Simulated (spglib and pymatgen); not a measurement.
Simulated powder pattern, Cu Kα1, λ = 1.54056 Å (kinematic, ideal powder, no thermal factors, no anomalous dispersion; the 14 strongest lines at most, above 1 %, up to 2θ = 90°):

| 2θ (°) | I/Imax (%) |
|---|---|
| 12.31 | 75 |
| 13.17 | 46 |
| 25.53 | 56 |
| 28.55 | 77 |
| 28.94 | 41 |
| 29.22 | 100 |
| 30.15 | 39 |
| 30.69 | 35 |
| 31.46 | 83 |
| 32.27 | 34 |
| 32.87 | 71 |
| 35.70 | 61 |
| 38.72 | 55 |
| 40.15 | 38 |

### Question
To which candidate does the pattern belong?
A. K2LaBr5, Pnma (No. 62), a = 13.4387 Å, b = 9.2944 Å, c = 8.4983 Å, α = β = γ = 90.00°
B. La3Te4Br, Pnma (No. 62), a = 16.5129 Å, b = 4.4210 Å, c = 14.4145 Å, α = β = γ = 90.00°
C. K3I2Br, P-3m1 (No. 164), a = b = 4.8989 Å, c = 12.0428 Å, α = β = 90.00°, γ = 120.00°
D. K2LaI5, Pnma (No. 62), a = 14.4879 Å, b = 9.9612 Å, c = 9.2249 Å, α = β = γ = 90.00°

### Answer
A, K2LaBr5, Pnma (No. 62), a = 13.4387 Å, b = 9.2944 Å, c = 8.4983 Å, α = β = γ = 90.00°

Other candidates: La3Te4Br, DFT-relaxed, Materials Project mp-1198669; K2LaI5, DFT-relaxed, Materials Project mp-1212017; K3I2Br, DFT-relaxed, Materials Project mp-1223867.

The structure is the DFT-relaxed one (GGA, GGA+U or r2SCAN) of Materials Project entry mp-1212029. Analysis: spglib and pymatgen, 0.01 Å.
